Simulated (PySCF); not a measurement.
Gas-phase reaction: HCN + 2 CH₄ = NH₃ + C₃H₆ (propylene)

Energies from PySCF (xtb for GFN2), thermal terms from the rigid-rotor harmonic-oscillator model, ideal gas at 1 bar. 'Table' is the NASA 1993 thermochemical table (part measured, part estimated). † marks an energy on the PBE0/def2-TZVP geometry and frequencies; other levels use their own. CCSD(T) freezes the core. 6-31G* has spherical d functions here. All species are closed-shell singlets. B3LYP is the form with VWN-RPA correlation. CCSD(T) isn't extrapolated to the basis-set limit.

```json
[
 {"level": "table", "ΔH°(298 K), kJ": "-12.0"},
 {"level": "B3LYP/6-31G*", "ΔH°(298 K), kJ": "22.9"},
 {"level": "BLYP/def2-TZVP†", "ΔH°(298 K), kJ": "[?]"},
 {"level": "CCSD(T)/def2-SVP†", "ΔH°(298 K), kJ": "[?]"},
 {"level": "GFN2-xTB", "ΔH°(298 K), kJ": "-27.1"},
 {"level": "HF/6-31G*", "ΔH°(298 K), kJ": "42.4"},
 {"level": "LDA/def2-TZVP†", "ΔH°(298 K), kJ": "[?]"}
]
```

Q: What belongs in the gaps?

A: 
- BLYP/def2-TZVP†, ΔH°(298 K), kJ: 21.1
- CCSD(T)/def2-SVP†, ΔH°(298 K), kJ: 19.6
- LDA/def2-TZVP†, ΔH°(298 K), kJ: -70.7
